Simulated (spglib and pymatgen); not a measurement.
Space group Pnnm (No. 58); a = 6.8364 Å, b = 12.6029 Å, c = 5.3036 Å, α = β = γ = 90.00°

| atom | site | symmetry | x | y | z |
|---|---|---|---|---|---|
| Ba | 4g | ..m | 0.2893 | 0.2682 | 0.0000 |
| Co | 2a | ..2/m | 0.0000 | 0.0000 | 0.0000 |
| Se | 4g | ..m | 0.2438 | 0.0663 | 0.5000 |
| Cl | 4g | ..m | 0.6672 | 0.1054 | 0.0000 |
| O | 4g | ..m | 0.1025 | 0.6703 | 0.0000 |
| O | 8h | 1 | 0.0896 | 0.1034 | 0.2546 |

Generate every atomic position in the conventional cell.

26 atoms, in fractional coordinates:

| atom | x | y | z |
|---|---|---|---|
| Ba | 0.2107 | 0.7682 | 0.5000 |
| Ba | 0.2893 | 0.2682 | 0.0000 |
| Ba | 0.7107 | 0.7318 | 0.0000 |
| Ba | 0.7893 | 0.2318 | 0.5000 |
| Co | 0.0000 | 0.0000 | 0.0000 |
| Co | 0.5000 | 0.5000 | 0.5000 |
| Se | 0.2438 | 0.0663 | 0.5000 |
| Se | 0.2562 | 0.5663 | 0.0000 |
| Se | 0.7438 | 0.4337 | 0.0000 |
| Se | 0.7562 | 0.9337 | 0.5000 |
| Cl | 0.1672 | 0.3946 | 0.5000 |
| Cl | 0.3328 | 0.8946 | 0.0000 |
| Cl | 0.6672 | 0.1054 | 0.0000 |
| Cl | 0.8328 | 0.6054 | 0.5000 |
| O | 0.1025 | 0.6703 | 0.0000 |
| O | 0.3975 | 0.1703 | 0.5000 |
| O | 0.6025 | 0.8297 | 0.5000 |
| O | 0.8975 | 0.3297 | 0.0000 |
| O | 0.0896 | 0.1034 | 0.2546 |
| O | 0.0896 | 0.1034 | 0.7454 |
| O | 0.4104 | 0.6034 | 0.2454 |
| O | 0.4104 | 0.6034 | 0.7546 |
| O | 0.5896 | 0.3966 | 0.2454 |
| O | 0.5896 | 0.3966 | 0.7546 |
| O | 0.9104 | 0.8966 | 0.2546 |
| O | 0.9104 | 0.8966 | 0.7454 |

Coordinates from mp-562762 of the Materials Project (computed, not measured). (spglib and pymatgen; tolerance 0.01 Å.)
